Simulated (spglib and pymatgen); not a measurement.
BiPd3 in Fm-3m

Space group Fm-3m (No. 225); a = 6.526 Å, b = 6.526 Å, c = 6.526 Å, α = 90.00°, β = 90.00°, γ = 90.00°

```
atom  site  symmetry       x       y       z
----  ----  --------  ------  ------  ------
Bi      4b      m-3m  0.5000  0.5000  0.5000
Pd      8c      -43m  0.2500  0.2500  0.2500
Pd      4a      m-3m  0.0000  0.0000  0.0000
```

Problem. Expand the sites to the full conventional cell.

Solution. 16 atoms, in fractional coordinates:

```csv
atom,x,y,z
Bi,0.0000,0.0000,0.5000
Bi,0.0000,0.5000,0.0000
Bi,0.5000,0.0000,0.0000
Bi,0.5000,0.5000,0.5000
Pd,0.2500,0.2500,0.2500
Pd,0.2500,0.2500,0.7500
Pd,0.2500,0.7500,0.2500
Pd,0.2500,0.7500,0.7500
Pd,0.7500,0.2500,0.2500
Pd,0.7500,0.2500,0.7500
Pd,0.7500,0.7500,0.2500
Pd,0.7500,0.7500,0.7500
Pd,0.0000,0.0000,0.0000
Pd,0.0000,0.5000,0.5000
Pd,0.5000,0.0000,0.5000
Pd,0.5000,0.5000,0.0000
```

Coordinates from mp-1227285 of the Materials Project (computed, not measured). By spglib and pymatgen, symprec 0.01 Å.
